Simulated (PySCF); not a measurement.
Gas-phase reaction: 2 Cu + HBr = CuBr + CuH

Computed with PySCF and rigid-rotor harmonic-oscillator thermochemistry at 1 bar. † marks an energy on the PBE0/def2-TZVP geometry and frequencies; other levels use their own. MP2 freezes the core. Open shells (unrestricted): Cu (multiplicity 2); the rest are closed-shell singlets. Br, Cu: all electrons, no relativistic terms. MP2 isn't extrapolated to the basis-set limit.

PBE/def2-SVP gives ΔH°(298 K) = -262 kJ.

Question: What do MP2/def2-TZVPP†, PBE0/def2-SVP†, MP2/def2-SVP† give?

Answer: MP2/def2-TZVPP†: -217 kJ; PBE0/def2-SVP†: -224 kJ; MP2/def2-SVP†: -215 kJ. For scale, ΔH°(298 K) is -262 kJ at this level, -221 kJ at ωB97M-V/def2-TZVP†, and runs from -812 to -88 kJ over the 20 levels computed († marks an energy on the PBE0/def2-TZVP geometry).
